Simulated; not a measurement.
Worked example: self-consistent single point of a (001) slab of YN (parent structure as set up here; 6 atoms in the cell) in the unnamed code.

Method of the run: PBE (plane waves, PAW; the unnamed code).

```
CELL_PARAMETERS angstrom
      3.62432     0.00000     0.00000
     -1.81216     3.13876     0.00000
      0.00000     0.00000    18.91930
ATOMIC_POSITIONS crystal
  Y  0.71980 0.00000 0.53657
  Y  0.00000 0.71980 0.39028
  Y  0.28020 0.28020 0.68286
  N  0.48890 0.00000 0.31714
  N  0.00000 0.48890 0.60972
  N  0.51110 0.51110 0.46343
```

Reference input (self-consistent single point, DFT, PBE, plane waves, default PAW files): basis.ecutwfc = 30.9 Ry; kpoints.mp_grid.grid = 9 9 1; hamiltonian.xc = pbe; hamiltonian.pseudopotentials = {kind: paw}, with the files named one by one; scf.occupations.method = fermi_dirac; scf.occupations.width = 0.0037 Ry. This run's input differs from it in these lines:

Input for the unnamed code:
```diff
@@ -14,3 +14,3 @@
 basis:
-  ecutwfc: 30.9 Ry
+  ecutwfc: 40.1 Ry
 kpoints:
```

Output, abridged:

```
SCF iter   1: F=—  HF=-12700.588266 eV  |F-HF|=—  |Δ(HF+E_count)|=         —  Δρ=4.69e-2  dr2=5.22e1  ethr=1.77e-3  ⟨swp⟩=8.1  Hψ=6476  notcnv=0
all-band conjugate gradients solve this SCF's bands
preconditioner: auto → Resta (q_TF=auto, 2.125 Å⁻¹)
SCF iter   2: F=—  HF=-12781.857505 eV  |F-HF|=—  |Δ(HF+E_count)|=    8.13e1  Δρ=2.43e-1  dr2=2.34e3  ethr=1.77e-3  ⟨swp⟩=14.1  Hψ=8928  notcnv=0  defer=53  recentre
   [... lines left out ...]
SCF iter  11: F=—  HF=-12699.092249 eV  |F-HF|=—  |Δ(HF+E_count)|=   5.53e-5  Δρ=5.21e-5  dr2=1.13e-5  ethr=1.15e-7  ⟨swp⟩=2.0  Hψ=1856  notcnv=0
SCF iter  12: F=—  HF=-12699.092250 eV  |F-HF|=—  |Δ(HF+E_count)|=   1.40e-6  Δρ=2.52e-5  dr2=2.55e-6  ethr=2.36e-8  ⟨swp⟩=2.2  Hψ=1818  notcnv=0
SCF iter  13: F=—  HF=-12699.092251 eV  |F-HF|=—  |Δ(HF+E_count)|=   3.92e-7  Δρ=9.08e-6  dr2=3.09e-7  ethr=5.32e-9  ⟨swp⟩=2.3  Hψ=1600  notcnv=0
SCF iter  14: F=-12699.092251 eV  HF=-12699.092251 eV  |F-HF|=2.97e-8  |Δ(HF+E_count)|=   3.35e-8  Δρ=4.69e-6  dr2=4.44e-8  ethr=2.08e-10  ⟨swp⟩=12.0  Hψ=6609  notcnv=0
SCF 1 converged in 14 iterations: F = -12699.092251 eV  dr2 = 4.44e-8
Free energy (F): -12699.092251 eV
Internal energy: -12699.029960 eV  (E = F + TS)
E sigma→0 (E₀):  -12699.061105 eV
Entropy (-TS):   -0.062291 eV (-10.382 meV/atom)
Fermi energy:    2.289666 eV
--- Forces (eV/Å), atoms counted from 1 ---
  atom   1  Y     -1.03812434    -0.25104649    -0.56973099
  atom   2  Y      0.92230135    -0.00563232    -3.81104470
  atom   3  Y      1.15488311    -0.37397621     0.66898820
  atom   4  N      1.40921858     0.93102968     1.31947777
  atom   5  N     -0.64190798     3.59473615     1.94161845
  atom   6  N     -1.80650556    -3.89513295     0.45076608
--- Stress (GPa, compression-positive) ---
       -0.821851       0.323391      -2.676362
        0.323389       1.137038       4.079398
       -2.676361       4.079395       6.607930
  P = ⅓ Tr σ = 2.3077 GPa (23.077 kbar)
  The stress holds the Pulay correction. Without it, at fixed plane waves, as pw.x and ABINIT print it: P = 2.3056 GPa
```

The run converged in 14 iterations. Against the reference run the free energy falls by 2.3 meV/atom and the largest force stays at 4.317 eV/Å.

The starting cell was generated: these elements placed on a structure prototype, without a prior relaxation; it need not be a known phase or ordering of this composition. The slab is cut from that crystal, and its faces are unrelaxed. Spin polarisation is off, though cut faces can carry moments; the slab shows no gap. The two faces of this cut differ, and no dipole correction was used. Forces in this geometry exceed 1 eV/Å.

Cost on one core of a shared machine: roughly 40 s.
